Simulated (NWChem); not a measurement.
Species: C3H5ClO; SMILES C=C(Cl)OC

```xyz
10

C     -1.6495    -0.8020    -0.2099
C     -0.5345    -0.2104     0.2125
Cl     0.9306    -1.1705     0.5508
O     -0.4422     1.1005     0.4936
C      0.5885     1.8465    -0.1668
H     -2.5223    -0.1934    -0.4190
H     -1.7121    -1.8759    -0.3245
H      0.4554     2.8804     0.1541
H      0.4787     1.7754    -1.2554
H      1.5803     1.4903     0.1288
```
Atoms are numbered in this order, from 1.

All runs: NWChem. Coordinates come from a B3LYP/6-31G* (spherical d) optimisation. Level: M05-2X/def2-SVP with SMD (1 M gas to 1 M solution), gas-phase geometry.

```
solvent          dielectric constant  solvation free energy (kcal/mol)  cavity-dispersion-structure term (kcal/mol)  dipole in solution (D)
---------------  -------------------  --------------------------------  -------------------------------------------  ----------------------
water                           78.4                              -0.2                                          4.3                    2.00
1-propanol                      20.5                              -3.0                                          1.2                    1.99
chloroform                      4.71                              -3.4                                         -0.4                    1.91
tetrahydrofuran                 7.43                              -3.2                                         -0.2                    1.94
acetone                         20.5                              -3.6                                         -0.2                    1.98
ethylene glycol                 40.2                              -0.4                                          4.1                    2.00
1-octanol                       9.86                                 …                                          1.4                    1.96
```

Some entries are withheld; supply them.


- 1-octanol, solvation free energy (kcal/mol): -2.5
